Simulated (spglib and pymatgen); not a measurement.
Space group I4₁/acd, origin choice 1 (No. 142); a = b = 10.7024 Å, c = 17.3948 Å, α = β = γ = 90.00°

| atom | site | symmetry | x | y | z |
|---|---|---|---|---|---|
| K | 16e | .2. | 0.2500 | 0.3588 | 0.1250 |
| K | 16f | ..2 | 0.1223 | 0.1223 | 0.2500 |
| Ge | 32g | 1 | 0.0628 | 0.1027 | 0.0520 |

Problem. Which lines does a powder of this crystal give with Cu Kα radiation (λ = 1.54184 Å)?

Solution. Simulated powder pattern, Cu Kα, λ = 1.54184 Å (kinematic, ideal powder, no thermal factors, no anomalous dispersion; the 30 strongest lines at most, above 1 %, up to 2θ = 90°):

```tsv
2θ (°)	d (Å)	I/Imax (%)	hkl
15.52	5.709	100	(112)
16.57	5.351	24	(200)
23.51	3.784	6.2	(220)
26.41	3.375	13	(204)
30.55	2.926	56	(321)
31.80	2.814	54	(215)
33.09	2.707	14	(116)
33.49	2.676	18	(400)
33.55	2.671	14	(314)
33.93	2.642	24	(323)
35.09	2.557	18	(402)
35.21	2.549	6.3	(206)
37.98	2.369	14	(413)
39.55	2.279	7.4	(404)
39.92	2.258	29	(325)
44.40	2.040	8.5	(512)
45.00	2.014	11	(208)
45.15	2.008	13	(433)
49.38	1.846	9.0	(426)
50.03	1.823	16	(435)
51.21	1.784	7.6	(600)
53.93	1.700	5.4	(516)
54.10	1.695	15	(1 1 10)
54.50	1.684	6.3	(613)
58.06	1.589	13	(631)
59.56	1.552	13	(527)
62.26	1.491	6.1	(712)+(552)
70.28	1.339	9.6	(5 1 10)
85.05	1.141	5.8	(914)
85.26	1.138	5.3	(763)+(923)
```

Coordinates from mp-1201758 of the Materials Project (computed, not measured). By spglib and pymatgen, symprec 0.01 Å.
